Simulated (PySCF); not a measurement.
Level of theory: ωB97X-D3(BJ)/def2-TZVP // PBE0-D3(BJ)/def2-SVP (PySCF 2.14.0). Gas-phase values, no solvent. One relaxed conformer stands for a flexible species; it need not be the lowest. Delta-SCF ions had no search for a lower state. Excitations are Tamm–Dancoff values on a coarser integration grid. The basis has no diffuse functions, so Rydberg states are missing or too high.

Reference species (SMILES): `C[O][Ge]([Br])([Br])[Br]` (C–O–Ge–Br torsion 60°) (neutral, multiplicity 1).

* **S1 oscillator strength**: 0.000
* **vertical ionisation energy (Delta-SCF)**: 11.07 eV
* **T1 excitation (TDA)**: 5.24 eV

Changed species: `C[O][Ge]([Br])([O]C)[O]C` (3 of 4 Br replaced by OCH3; the reference has 1 of 4 Br replaced by OCH3).

**Question.** What does the change do to the S1 oscillator strength, vertical ionisation energy (Delta-SCF) and T1 excitation (TDA)?

**Answer.** the S1 oscillator strength rises by 0.012, to 0.012; the vertical ionisation energy (Delta-SCF) falls by 0.34 eV, to 10.73 eV; the T1 excitation (TDA) increases by 1.22 eV, to 6.46 eV.
